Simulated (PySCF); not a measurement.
Gas-phase reaction: 2 H2CSiH2 + 2 H2 ⇌ (CH3)2SiH2 + SiH4

Energies from PySCF (xtb for GFN2), thermal terms from the rigid-rotor harmonic-oscillator model, ideal gas at 1 bar. † marks an energy on the PBE0/def2-TZVP geometry and frequencies; other levels use their own. All species are closed-shell singlets. H2CSiH2: computed as isolated molecules; such fragments, hydroxides, amides, oligomers or adducts are transient or little studied in the gas.

```tsv
level	ΔH°(298 K), kJ
BLYP/def2-TZVP†	-390
GFN2-xTB	-481
PBE0/def2-QZVP†	?
PBE0/def2-TZVP	-469
ωB97M-V/def2-TZVP†	?
```

Problem. Some entries are withheld; supply them.

Solution. 
- PBE0/def2-QZVP†, ΔH°(298 K), kJ: -468
- ωB97M-V/def2-TZVP†, ΔH°(298 K), kJ: -460
